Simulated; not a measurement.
Consider Cs vacancy in Cs2ZrF6 (P-3m1), charge state -1. All values below come from PBE, PAW (plane waves to 420 eV).

The input:

Input for a build of the program from before 0.2:
```yaml
crystal:
  lattice:
    - [13.03166708, 0.0, 0.0]
    - [-6.51583354, 11.28575474, 0.0]
    - [0.0, 0.0, 10.33308278]
  atoms:
    - { symbol: Cs, position: [0.333272, 0.1671661, 0.6565896] }
    - { symbol: Cs, position: [0.3322243, 0.6666319, 0.1614516] }
    - { symbol: Cs, position: [0.327704, 0.6644586, 0.6584911] }
    - { symbol: Cs, position: [0.834167, 0.1684347, 0.1615837] }
    - { symbol: Cs, position: [0.8364564, 0.1725217, 0.6581561] }
    - { symbol: Cs, position: [0.8335644, 0.667026, 0.1615721] }
    - { symbol: Cs, position: [0.835992, 0.6649099, 0.6581327] }
    - { symbol: Cs, position: [0.1793397, 0.321879, 0.3290427] }
    - { symbol: Cs, position: [0.1697977, 0.3308167, 0.8458268] }
    - { symbol: Cs, position: [0.1789975, 0.8581173, 0.3288002] }
    - { symbol: Cs, position: [0.1697409, 0.8405252, 0.8461459] }
    - { symbol: Cs, position: [0.6418183, 0.3213854, 0.3284569] }
    - { symbol: Cs, position: [0.6605758, 0.3306255, 0.8459988] }
    - { symbol: Cs, position: [0.6664676, 0.8341782, 0.340365] }
    - { symbol: Cs, position: [0.6667189, 0.8342558, 0.8461833] }
    - { symbol: Zr, position: [-0.0020076, -0.0001302, -0.0015022] }
    - { symbol: Zr, position: [-0.0034323, -0.0008866, 0.504337] }
    - { symbol: Zr, position: [-0.0003208, 0.5007836, 0.0002385] }
    - { symbol: Zr, position: [-0.0003927, 0.50042, 0.4989594] }
    - { symbol: Zr, position: [0.5008451, -0.0006227, -0.0020089] }
    - { symbol: Zr, position: [0.5016936, -0.0015858, 0.5045329] }
    - { symbol: Zr, position: [0.5011136, 0.5029217, -0.0018514] }
    - { symbol: Zr, position: [0.5024905, 0.504796, 0.5052393] }
    - { symbol: F, position: [0.4267206, 0.0741831, 0.3968703] }
    - { symbol: F, position: [0.4271277, 0.0734635, 0.8847395] }
    - { symbol: F, position: [0.4269555, 0.579412, 0.3939265] }
    - { symbol: F, position: [0.4282455, 0.5809, 0.8871881] }
    - { symbol: F, position: [0.9216509, 0.0739063, 0.3925975] }
    - { symbol: F, position: [0.9208958, 0.0738182, 0.8879706] }
    - { symbol: F, position: [0.923759, 0.5758641, 0.3906722] }
    - { symbol: F, position: [0.9250434, 0.5765752, 0.889876] }
    - { symbol: F, position: [0.0746416, 0.4249913, 0.11004] }
    - { symbol: F, position: [0.0751065, 0.4255458, 0.6111166] }
    - { symbol: F, position: [0.0665808, 0.9176555, 0.1065244] }
    - { symbol: F, position: [0.0708299, 0.9227541, 0.6145468] }
    - { symbol: F, position: [0.5824807, 0.4337533, 0.1066493] }
    - { symbol: F, position: [0.5791274, 0.4304135, 0.614655] }
    - { symbol: F, position: [0.5763512, 0.9233965, 0.1087697] }
    - { symbol: F, position: [0.5770733, 0.9224115, 0.6127257] }
    - { symbol: F, position: [0.4270926, 0.3538417, 0.3978968] }
    - { symbol: F, position: [0.4279331, 0.3554069, 0.8844294] }
    - { symbol: F, position: [0.4259603, 0.8481312, 0.393387] }
    - { symbol: F, position: [0.4274567, 0.8483658, 0.8873416] }
    - { symbol: F, position: [0.9236753, 0.3492032, 0.390534] }
    - { symbol: F, position: [0.9245781, 0.3504731, 0.8898755] }
    - { symbol: F, position: [0.9211717, 0.8488555, 0.3934482] }
    - { symbol: F, position: [0.920216, 0.8490879, 0.8875235] }
    - { symbol: F, position: [0.0669358, 0.1501183, 0.1074353] }
    - { symbol: F, position: [0.0716774, 0.1503024, 0.6138604] }
    - { symbol: F, position: [0.0750726, 0.6511973, 0.1107122] }
    - { symbol: F, position: [0.0751821, 0.6507224, 0.6110323] }
    - { symbol: F, position: [0.5828731, 0.1497761, 0.1066318] }
    - { symbol: F, position: [0.5784771, 0.1494559, 0.6140233] }
    - { symbol: F, position: [0.5757964, 0.6536723, 0.1100932] }
    - { symbol: F, position: [0.5782228, 0.6562475, 0.6134672] }
    - { symbol: F, position: [0.1473249, 0.0740068, 0.3967501] }
    - { symbol: F, position: [0.1457575, 0.0739359, 0.8854267] }
    - { symbol: F, position: [0.1502209, 0.5755451, 0.389555] }
    - { symbol: F, position: [0.1504528, 0.5759406, 0.8905953] }
    - { symbol: F, position: [0.6516264, 0.0726283, 0.3928953] }
    - { symbol: F, position: [0.651863, 0.072748, 0.8873706] }
    - { symbol: F, position: [0.6521941, 0.5799037, 0.3933527] }
    - { symbol: F, position: [0.6527258, 0.5814688, 0.8884695] }
    - { symbol: F, position: [0.3499099, 0.4336308, 0.1055848] }
    - { symbol: F, position: [0.351705, 0.429763, 0.6151564] }
    - { symbol: F, position: [0.3502431, 0.9176926, 0.1063257] }
    - { symbol: F, position: [0.350949, 0.9227703, 0.6145968] }
    - { symbol: F, position: [0.8487773, 0.4252232, 0.1099806] }
    - { symbol: F, position: [0.8498192, 0.4254385, 0.6117638] }
    - { symbol: F, position: [0.846305, 0.9241308, 0.1091263] }
    - { symbol: F, position: [0.8452116, 0.9241271, 0.6127725] }
  symmetry: { detect: false }
basis:
  ecutwfc: 420
  ecutrho_ratio: 4
  xc_grid: 2
kpoints:
  mp_grid: { grid: [1, 1, 1] }
hamiltonian:
  xc: pbe
  dispersion: none
  pseudopotentials: { kind: paw }
total_charge: -1
scf:
  occupations: { method: fermi_dirac, width: 0.01 }
  n_bands: 306
  lower_state_search: "off"
relax:
  f_tol: 0.025
  max_steps: 70
  adjacent_minimum: "off"
  escape_saddle: false
output:
  forces: true
```

What the program printed (shortened: later set-up and iteration lines, positions, band rows cut):

```
Relaxation: its limit of steps is 70 (relax.max_steps)
WARN dft: RAYON_NUM_THREADS=4 ignored (pool sized by the plan → 4); use --threads N
Pseudopotentials: kind: paw
Pseudopotential: Cs, paw, valence charge 9
Pseudopotential: Zr, paw, valence charge 12
Pseudopotential: F, paw, valence charge 7
Functional definition: PBE
Crystal: 71 atoms, lattice volume = 1519.709 Å³
Basis set: ecut = 420 eV, 29747 PW (Γ), exchange–correlation on 180×180×144 points (8 copies of the dense FFT grid, shifted against one another)
Bands: 306, of which v1, the nominal top of the filled ones, is band 284 counted from 1 (283 counted from 0)
Symmetry: 1 space group operations
k-points: 1
Initial density: superposition of atomic densities (neutral atoms scaled as one to the charged cell's electrons …
Initial wavefunctions: pseudopotential atomic-orbital guess
Eigensolver: davidson (1 slots, one band per worker (no LLC map))
Functional: x = pbe(κ = 0.804, μ = 0.2195149727645171), c = pbe(β = 0.06672455060314922)
SCF iter   1: F=—  HF=-157439.560354 eV  |F-HF|=—  |Δ(HF+E_count)|=         —  Δρ=3.80e-3  dr2=1.49e-1  ethr=1.77e-3  ⟨swp⟩=7.0  Hψ=1425  notcnv=0
all-band conjugate gradients solve this SCF's bands
preconditioner: auto → Resta (q_TF=auto, 2.316 Å⁻¹)
SCF iter   2: F=—  HF=-157439.518750 eV  |F-HF|=—  |Δ(HF+E_count)|=   4.16e-2  Δρ=8.92e-4  dr2=1.99e-2  ethr=2.63e-5  ⟨swp⟩=3.0  Hψ=686  notcnv=0
SCF iter   3: F=—  HF=-157439.515635 eV  |F-HF|=—  |Δ(HF+E_count)|=   3.11e-3  Δρ=3.82e-4  dr2=4.18e-3  ethr=3.51e-6  ⟨swp⟩=6.0  Hψ=494  notcnv=0
SCF iter   4: F=—  HF=-157439.516362 eV  |F-HF|=—  |Δ(HF+E_count)|=   7.27e-4  Δρ=1.58e-4  dr2=8.42e-4  ethr=7.36e-7  ⟨swp⟩=4.0  Hψ=574  notcnv=0
SCF iter   5: F=—  HF=-157439.516411 eV  |F-HF|=—  |Δ(HF+E_count)|=   4.85e-5  Δρ=3.94e-5  dr2=5.22e-5  ethr=1.48e-7  ⟨swp⟩=2.0  Hψ=490  notcnv=0
SCF iter   6: F=-157439.516408 eV  HF=-157439.516419 eV  |F-HF|=1.17e-5  |Δ(HF+E_count)|=   8.66e-6  Δρ=3.61e-5  dr2=1.35e-5  ethr=2.75e-9  ⟨swp⟩=4.0  Hψ=1065  notcnv=0
SCF 1 converged in 6 iterations: F = -157439.516408 eV  dr2 = 1.35e-5
relax step   1: F+E_penalty+E_count = -157439.51640757 eV  Δ(F+E_penalty+E_count) = +0.000e0 eV  max|allowed force component| = 2.923e-1 eV/Å  Δτ_max = 0.0000 Å  (6 SCF iters, dr2 threshold 1.56e-5 eV, accepted)
density extrapolation: transplant  |δρ|_rms = 3.889e-2 e/Å³  SAD shift = 7.524e-2 e/Å³
SCF 2 converged in 7 iterations: F = -157439.640442 eV  dr2 = 1.31e-6
relax step   2: F+E_penalty+E_count = -157439.64044201 eV  Δ(F+E_penalty+E_count) = -1.240e-1 eV  max|allowed force component| = 1.207e-1 eV/Å  Δτ_max = 0.0572 Å  (7 SCF iters, dr2 threshold 5.34e-6 eV, accepted)
density extrapolation: transplant  |δρ|_rms = 3.863e-2 e/Å³  SAD shift = 3.007e-2 e/Å³
SCF 3 converged in 7 iterations: F = -157439.651633 eV  dr2 = 1.16e-7
relax step   3: F+E_penalty+E_count = -157439.65163297 eV  Δ(F+E_penalty+E_count) = -1.119e-2 eV  max|allowed force component| = 2.886e-2 eV/Å  Δτ_max = 0.0249 Å  (7 SCF iters, dr2 threshold 9.11e-7 eV, accepted)
density extrapolation: transplant  |δρ|_rms = 3.866e-2 e/Å³  SAD shift = 1.273e-2 e/Å³
SCF 4 converged in 7 iterations: F = -157439.652132 eV  dr2 = 3.34e-8
relax step   4: F+E_penalty+E_count = -157439.65213215 eV  Δ(F+E_penalty+E_count) = -4.992e-4 eV  max|allowed force component| = 5.258e-3 eV/Å  Δτ_max = 0.0101 Å  (7 SCF iters, accepted)
SCF converged after 7 iterations
Free energy (F): -157439.652132 eV
Harris-Foulkes:  -157439.652132 eV  (|F-HF|=1.43e-8)
Internal energy: -157439.652132 eV  (E = F + TS)
E sigma→0 (E₀):  -157439.652132 eV
Fermi energy:    4.354074 eV
--- Per-component energies (eV) ---
  E_band       = -4379.392631
  E_kinetic    = 14725.196381
  E_local      = -49730.584982  (includes V_loc(G=0)·N_el)
  E_nonlocal   = 4566.765717
  E_hartree    = 19264.217672
  E_xc         = -7770.642768
  E_vxc        = -8371.919602  (∫ρ·V_xc dr)
  E_paw        = -109237.362662  (= ΣΔE_a)
  E_vpaw       = -4097.369460  (= ΣTr[D̂ρ^β])
  E_aug_tail   = 0.099106  (compensation charges beyond the density's cutoff)
  E_ewald      = -29257.340596
  E_smearing   = -0.000000  (= −TS)
  E_closure    = -0.000000  (closes the sum)
  E_deformation_potential = -11.707399  (in the stress; not in F)
  Σ components = -157439.652132   (vs F -157439.652132, Δ=0.00e0)
  [band-id]    e_kinetic+e_local+e_nonlocal+2·e_hartree+e_vxc+e_vpaw+e_augmentation_tail = -4379.377496   (vs E_band -4379.392631, Δ=1.51e-2)
--- Forces (eV/Å), atoms counted from 1 ---
  atom   1  Cs    -0.00022365    -0.00013662     0.00187234
  atom   2  Cs    -0.00041945    -0.00013444    -0.00095526
  atom   3  Cs    -0.00024567    -0.00018546    -0.00109037
  atom   4  Cs     0.00008997     0.00037144    -0.00116329
  atom   5  Cs     0.00017725     0.00023690    -0.00106547
  atom   6  Cs     0.00043791    -0.00025534    -0.00112021
  atom   7  Cs     0.00040312    -0.00003473    -0.00097137
  atom   8  Cs     0.00279361    -0.00181641     0.00079002
  atom   9  Cs     0.00064847    -0.00033394     0.00043334
  atom  10  Cs     0.00002230     0.00356162     0.00081015
  atom  11  Cs    -0.00006443     0.00076709     0.00029840
  atom  12  Cs    -0.00294978    -0.00175954     0.00080816
  atom  13  Cs    -0.00071088    -0.00051586     0.00045170
  atom  14  Cs    -0.00009832     0.00001525    -0.00007127
  atom  15  Cs     0.00015016     0.00005532     0.00167117
  atom  16  Zr     0.00331621     0.00226918    -0.00040853
  atom  17  Zr     0.00150184     0.00100886     0.00373070
  atom  18  Zr     0.00036041    -0.00023427    -0.00525817
  atom  19  Zr     0.00012994    -0.00002292     0.00151442
  atom  20  Zr    -0.00312074     0.00186925    -0.00015872
  atom  21  Zr    -0.00100777     0.00055516     0.00319887
  atom  22  Zr    -0.00040673    -0.00369565    -0.00036790
  atom  23  Zr    -0.00023139    -0.00150884     0.00322987
  atom  24  F      0.00046403    -0.00011776    -0.00031058
  atom  25  F      0.00046208    -0.00042636     0.00063566
  atom  26  F     -0.00092159     0.00044997    -0.00055802
  atom  27  F      0.00003373     0.00103500     0.00062515
  atom  28  F     -0.00096500     0.00068603    -0.00053930
  atom  29  F     -0.00098054    -0.00071528     0.00060506
  atom  30  F      0.00147674    -0.00081486    -0.00108016
  atom  31  F     -0.00124850     0.00048661    -0.00051815
  atom  32  F      0.00218743    -0.00107669     0.00098059
  atom  33  F      0.00113945    -0.00065152    -0.00256877
  atom  34  F     -0.00127366     0.00165885     0.00065488
  atom  35  F      0.00016088    -0.00045220    -0.00008222
  atom  36  F     -0.00181235     0.00047397     0.00047439
  atom  37  F      0.00019935    -0.00009970     0.00020384
  atom  38  F     -0.00032277     0.00026621     0.00048080
  atom  39  F     -0.00057267     0.00055812    -0.00088057
  atom  40  F     -0.00011669     0.00060932    -0.00030732
  atom  41  F     -0.00025860     0.00059154     0.00065628
  atom  42  F      0.00008564    -0.00087710    -0.00046212
  atom  43  F      0.00097932    -0.00041736     0.00054316
  atom  44  F      0.00016775     0.00181668    -0.00093785
  atom  45  F      0.00000377    -0.00129492    -0.00053716
  atom  46  F      0.00018494    -0.00121058    -0.00066311
  atom  47  F     -0.00080365    -0.00080104     0.00053650
  atom  48  F      0.00056919    -0.00204058     0.00027056
  atom  49  F     -0.00039113     0.00025667     0.00022744
  atom  50  F      0.00004521     0.00260180     0.00094012
  atom  51  F     -0.00018635     0.00129237    -0.00258624
  atom  52  F     -0.00055667    -0.00186042     0.00054724
  atom  53  F      0.00003888     0.00020870     0.00019976
  atom  54  F      0.00014053    -0.00022540     0.00011716
  atom  55  F     -0.00000829    -0.00090506    -0.00082582
  atom  56  F     -0.00064085    -0.00011245    -0.00032236
  atom  57  F     -0.00045526    -0.00040386     0.00056948
  atom  58  F     -0.00134675    -0.00068761    -0.00081828
  atom  59  F      0.00095759     0.00064296    -0.00067234
  atom  60  F      0.00071057     0.00088677    -0.00027463
  atom  61  F      0.00081062    -0.00047624     0.00071270
  atom  62  F      0.00102592     0.00033645    -0.00044469
  atom  63  F     -0.00003520     0.00086136     0.00034860
  atom  64  F      0.00209826     0.00039269     0.00057918
  atom  65  F     -0.00037796     0.00008253    -0.00005963
  atom  66  F      0.00151225     0.00167701     0.00042971
  atom  67  F     -0.00008157    -0.00043674    -0.00000381
  atom  68  F     -0.00224433    -0.00125680     0.00102231
  atom  69  F     -0.00123245    -0.00072708    -0.00275963
  atom  70  F      0.00021315     0.00002557     0.00048700
  atom  71  F      0.00061313     0.00011229    -0.00080262
  max |Σ_I F_I| component: 1.08e-5 eV/Å
--- Band table ---
  band table: none
--- Relaxed structure (4 steps of the walk, 4 accepted, 0 SCFs on fresh bases) ---
  F+E_penalty+E_count = -157439.65213215 eV   max|allowed force component| = 5.258e-3 eV/Å
```
